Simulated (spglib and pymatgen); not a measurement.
Given:

```xyz
8
Lattice="6.0242 0.0000 0.0000 -3.0121 5.2171 0.0000 0.0000 0.0000 4.7254" Properties=species:S:1:pos:R:3 pbc="T T T"
Hf     3.0121     1.7390     1.1813
Hf     0.0000     3.4781     3.5440
Ti     1.4588     0.8423     3.5440
Ti     1.5533     4.3749     1.1813
Ti     0.0000     1.6845     1.1813
Ti     3.0121     3.5326     3.5440
Ti     4.5654     0.8423     3.5440
Ti    -1.5533     4.3749     1.1813
```

### Question
Determine the space group and list the independent atoms.

### Answer
Hexagonal, point group 6/mmm, Pearson symbol hP8; the primitive cell holds 8 atoms. Sites, in one of the equivalent choices of origin:

Space group P6₃/mmc (No. 194); a = 6.0242 Å, b = 6.0242 Å, c = 4.7254 Å, α = 90.00°, β = 90.00°, γ = 120.00°

```json
[
 {"atom": "Hf", "site": "2d", "symmetry": "-6m2", "x": "0.6667", "y": "0.3333", "z": "0.2500"},
 {"atom": "Ti", "site": "6h", "symmetry": "mm2", "x": "0.1614", "y": "0.3229", "z": "0.2500"}
]
```

Structure: Materials Project mp-1184672, relaxed with DFT. Analysis: spglib and pymatgen, 0.01 Å.
